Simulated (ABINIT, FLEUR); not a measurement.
An ABINIT input for a self-consistent single point of Lu₃In (Pm-3m, 4 atoms in the cell) (DFT, PBEsol, plane waves, PAW (JTH v2.0 PBE PAW, files made for PBE)):

```
# Lu3In, JTH v2.0 PBE PAW
pp_dirpath "./"
pseudos "Lu.GGA_PBE-JTH.xml, In.GGA_PBE-JTH.xml"
acell 3*1.0 Angstrom
rprim
         4.6228760000    0.0000000000    0.0000000000
         0.0000000000    4.6228760000    0.0000000000
         0.0000000000    0.0000000000    4.6228760000
natom 4
ntypat 2
znucl 71 49
typat 1 1 1 2
xred
         0.0000000000    0.5000000000    0.5000000000
         0.5000000000    0.0000000000    0.5000000000
         0.5000000000    0.5000000000    0.0000000000
         0.0000000000    0.0000000000    0.0000000000
ecut 48 Ry
pawecutdg 96 Ry
pawxcdev 0
ixc -116133
occopt 3
tsmear 0.1 eV
nband 55
kptopt 1
ngkpt 7 7 7
nshiftk 1
shiftk 0 0 0
nstep 60
toldfe 1.0e-09
prtwf 0
prtden 0
prtvol 1
enunit 1
```

Write the same calculation as an input for FLEUR.

One input that does it (others would too):

Input of the input generator:

```
Lu3In
&input film=f /
1.0000000000 0.0000000000 0.0000000000
0.0000000000 1.0000000000 0.0000000000
0.0000000000 0.0000000000 1.0000000000
8.7359695481
1.0 1.0 1.0

4
71 0.0000000000 0.5000000000 0.5000000000
71 0.5000000000 0.0000000000 0.5000000000
71 0.5000000000 0.5000000000 0.0000000000
49 0.0000000000 0.0000000000 0.0000000000

&comp jspins=1 /
&exco xctyp='PBEs' /
&kpt div1=7 div2=7 div3=7 /
&end /
```

```xml
<?xml version="1.0" encoding="UTF-8" standalone="no"?>
<fleurInput fleurInputVersion="0.39">
   <comment>
      Lu3In                                                                                               
   </comment>
   <calculationSetup>
      <cutoffs Kmax="3.8" Gmax="13.3" GmaxXC="13.3" numbands="0"/>
      <scfLoop itmax="60" minDistance="0.00001" maxIterBroyd="15" imix="Anderson" alpha="0.05" precondParam="0.0" spinf="2.0"/>
      <coreElectrons ctail="T" frcor="F" kcrel="0" coretail_lmax="0"/>
      <xcFunctional name="PBEs" relativisticCorrections="F"/>
      <magnetism jspins="1"/>
      <soc l_soc="F" theta="0.0" phi="0.0" spav="F"/>
      <expertModes spex="0" secvar="F"/>
      <geometryOptimization l_f="T" forcealpha="1.0" forcemix="BFGS" epsdisp="0.00001" epsforce="0.00001"/>
      <ldaU l_linMix="F" mixParam="0.05" spinf="1.0"/>
   </calculationSetup>
   <cell>
      <bzIntegration valenceElectrons="88.0" mode="hist" fermiSmearingEnergy="0.00367493">
         <kPointListSelection listName="default-1"/>
         <!-- k-points included here -->
         <xi:include xmlns:xi="http://www.w3.org/2001/XInclude" href="kpts.xml"> </xi:include>
      </bzIntegration>
      <!-- symmetry operations included here -->
      <xi:include xmlns:xi="http://www.w3.org/2001/XInclude" href="sym.xml"> </xi:include>
      <bulkLattice scale="1.0">
         <bravaisMatrix>
            <row-1>    8.7359695480999999     0.0000000000000000     0.0000000000000000</row-1>
            <row-2>    0.0000000000000000     8.7359695480999999     0.0000000000000000</row-2>
            <row-3>    0.0000000000000000     0.0000000000000000     8.7359695480999999</row-3>
         </bravaisMatrix>
      </bulkLattice>
   </cell>
   <atomSpecies>
      <species name="Lutetium (Lu)" element="Lu" atomicNumber="71">
         <mtSphere radius="2.68" gridPoints="925" logIncrement="0.014"/>
         <atomicCutoffs lmax="10" lnonsphr="8"/>
         <electronConfig flipSpins="F">
            <coreConfig>(1s1/2) (2s1/2) (2p1/2) (2p3/2) (3s1/2) (3p1/2) (3p3/2) (4s1/2) (3d3/2) (3d5/2) (4p1/2) (4p3/2) (4d3/2) (4d5/2)</coreConfig>
            <valenceConfig>(5s1/2) (5p1/2) (5p3/2) (6s1/2) (4f5/2) (4f7/2) (5d3/2) (5d5/2)</valenceConfig>
            <stateOccupation state="(5d3/2)" spinUp="0.2" spinDown="0.2"/>
            <stateOccupation state="(5d5/2)" spinUp="0.3" spinDown="0.3"/>
         </electronConfig>
         <energyParameters s="6" p="6" d="5" f="4"/>
         <lo type="SCLO" l="0" n="5" eDeriv="0"/>
         <lo type="SCLO" l="1" n="5" eDeriv="0"/>
      </species>
      <species name="Indium (In)" element="In" atomicNumber="49">
         <mtSphere radius="2.68" gridPoints="925" logIncrement="0.014"/>
         <atomicCutoffs lmax="10" lnonsphr="8"/>
         <electronConfig flipSpins="F">
            <coreConfig>(1s1/2) (2s1/2) (2p1/2) (2p3/2) (3s1/2) (3p1/2) (3p3/2) (4s1/2) (3d3/2) (3d5/2) (4p1/2) (4p3/2)</coreConfig>
            <valenceConfig>(5s1/2) (4d3/2) (4d5/2) (5p1/2) (5p3/2)</valenceConfig>
            <stateOccupation state="(5p1/2)" spinUp="0.1666666666667" spinDown="0.1666666666667"/>
            <stateOccupation state="(5p3/2)" spinUp="0.3333333333333" spinDown="0.3333333333333"/>
         </electronConfig>
         <energyParameters s="5" p="5" d="5" f="4"/>
         <lo type="SCLO" l="2" n="4" eDeriv="0"/>
      </species>
   </atomSpecies>
   <atomGroups>
      <atomGroup species="Lutetium (Lu)">
         <relPos label="                   1">.0000000000 1.000/2.000 1.000/2.000</relPos>
         <relPos label="                   2">1.000/2.000 .0000000000 1.000/2.000</relPos>
         <relPos label="                   3">1.000/2.000 1.000/2.000 .0000000000</relPos>
         <force calculate="T" relaxXYZ="TTT"/>
      </atomGroup>
      <atomGroup species="Indium (In)">
         <relPos label="                   4">.0000000000 .0000000000 .0000000000</relPos>
         <force calculate="T" relaxXYZ="TTT"/>
      </atomGroup>
   </atomGroups>
   <output dos="F" band="F" slice="F">
      <checks vchk="F" cdinf="F"/>
      <bandDOS minEnergy="-.5*Htr" maxEnergy="0.5*Htr" sigma="0.015" storeEVData="T"/>
      <vacuumDOS vacdos="F" integ="F" star="F" nstars="0" locx1="0.0" locy1="0.0" locx2="0.0" locy2="0.0" nstm="0" tworkf="0.0"/>
      <unfoldingBand unfoldBand="F" supercellX="1" supercellY="1" supercellZ="1"/>
      <plotting iplot="0" polar="F">
         <plot TwoD="T" vec1="  1.0  0.0  0.0" vec2="  0.0  1.0  0.0" vec3="  0.0  0.0  1.0" zero="  0.0  0.0  0.0" file="plot"/>
      </plotting>
      <chargeDensitySlicing numkpt="0" minEigenval="0.0" maxEigenval="0.0" nnne="0" pallst="F"/>
      <specialOutput eonly="F"/>
      <magneticCircularDichroism mcd="F" energyLo="-10.0" energyUp="0.0"/>
   </output>
  <!-- We include the file relax.xml here to enable relaxations (see documentation) -->
  <xi:include xmlns:xi="http://www.w3.org/2001/XInclude" href="relax.xml"> <xi:fallback/> </xi:include>
</fleurInput>
```

Basis, cutoffs, solver keys and any potentials are the target program's own. This input uses DFT, PBEsol, all-electron FLAPW (FLEUR), scalar-relativistic valence.

The starting cell comes from a database of computed structures (which also holds hypothetical and non-ambient phases and stackings), without a prior relaxation at this level. For this run, on top of that: lattice scaled by 0.98.
